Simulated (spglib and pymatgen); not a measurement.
```
BiSbPt2
1.0
    4.27592     0.00000     0.00000
   -2.13796     3.70306     0.00000
    0.00000     0.00000     5.55270
Sb Bi Pt
1 1 2
Direct
  0.00000   0.00000   0.50000
  0.66667   0.33333   0.00000
  0.33333   0.66667   0.74502
  0.33333   0.66667   0.25498
```

Task: Give the reciprocal lattice vectors (with 2π) and the volume of the Brillouin zone.

Result: rows in 1/Å:
```
1.4694  0.8484  0.0000
0.0000  1.6968  0.0000
0.0000  0.0000  1.1316
```

Zone volume 2.821 Å⁻³.

Task: How many irreducible k-points remain of a Γ-centred 6×6×4 mesh, with time reversal?

Result: 21 of 144.

Task: Which high-symmetry points and path would a band plot use?

Result: Several could match; the one computed here: the path of Hinuma et al. (seekpath, lattice type hP2): Γ–M, M–K, K–Γ, Γ–A, A–L, L–H, H–A, L–M, H–K.

```tsv
point	k1	k2	k3
Γ	0.0000	0.0000	0.0000
M	0.5000	0.0000	0.0000
K	0.3333	0.3333	0.0000
A	0.0000	0.0000	0.5000
L	0.5000	0.0000	0.5000
H	0.3333	0.3333	0.5000
```

Coordinates from mp-1227296 of the Materials Project (computed, not measured). Analysis: spglib and pymatgen, 0.01 Å.
